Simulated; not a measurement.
A set of related cells and their volume per atom.

Cell A: B (R-3m), 12 atoms in the cell, k-point mesh 8×8×8 on the run's own vectors.
```
B
1.0
   -2.44932     4.24234     0.00000
   -4.89863     0.00000     0.00000
   -2.44932     1.41411     4.18209
B
12
Direct
  0.65407   0.01028   0.32537
  0.34593   0.98972   0.67463
  0.01028   0.01028   0.32537
  0.98972   0.98972   0.67463
  0.01028   0.65407   0.32537
  0.98972   0.34593   0.67463
  0.63062   0.22103   0.92732
  0.36938   0.77897   0.07268
  0.22103   0.22103   0.92732
  0.77897   0.77897   0.07268
  0.22103   0.63062   0.92732
  0.77897   0.36938   0.07268
```

Cell B: B (Pnnm), 28 atoms in the cell; this is a cell whose start was taken from, or built on, an entry of a structure database, and that this text hasn't matched to a measured one, k-point mesh 7×6×5 on the run's own vectors.
```
CELL_PARAMETERS angstrom
      5.04038     0.00000     0.00000
      0.00000     5.60821     0.00000
      0.00000     0.00000     6.92376
ATOMIC_POSITIONS crystal
  B  0.65280 0.90736 0.29099
  B  0.34720 0.09264 0.70901
  B  0.34720 0.09264 0.29099
  B  0.65280 0.90736 0.70901
  B  0.15280 0.59264 0.20901
  B  0.84720 0.40736 0.79099
  B  0.84720 0.40736 0.20901
  B  0.15280 0.59264 0.79099
  B  0.14795 0.77125 0.00000
  B  0.85205 0.22875 0.00000
  B  0.64795 0.72875 0.50000
  B  0.35205 0.27125 0.50000
  B  0.83564 0.99189 0.50000
  B  0.16436 0.00811 0.50000
  B  0.33564 0.50811 0.00000
  B  0.66436 0.49189 0.00000
  B  0.33939 0.78108 0.37436
  B  0.66061 0.21892 0.62564
  B  0.66061 0.21892 0.37436
  B  0.33939 0.78108 0.62564
  B  0.83939 0.71892 0.12564
  B  0.16061 0.28108 0.87436
  B  0.16061 0.28108 0.12564
  B  0.83939 0.71892 0.87436
  B  0.17014 0.52069 0.50000
  B  0.82986 0.47931 0.50000
  B  0.67014 0.97931 0.00000
  B  0.32986 0.02069 0.00000
```

Plane-wave PAW calculations with the program, its default PAW set. Each column's cells are at rest at that level. Cells are local rest points, mostly with their start's symmetry. Larger cells are relaxed from a start prepared with the learned potential CHGNet, on a coarser mesh till forces fall under 0.03 eV/Å, which some starts already meet. The meshes named are those of the closing points.

Values (Å³):

```csv
system,PBE,r2SCAN (own geometry)
A,7.24,7.22
B,6.99,6.98
```

With PBE the value of A exceeds that of B by 0.25 Å³. With r2SCAN (own geometry) the value of A exceeds that of B by 0.24 Å³.
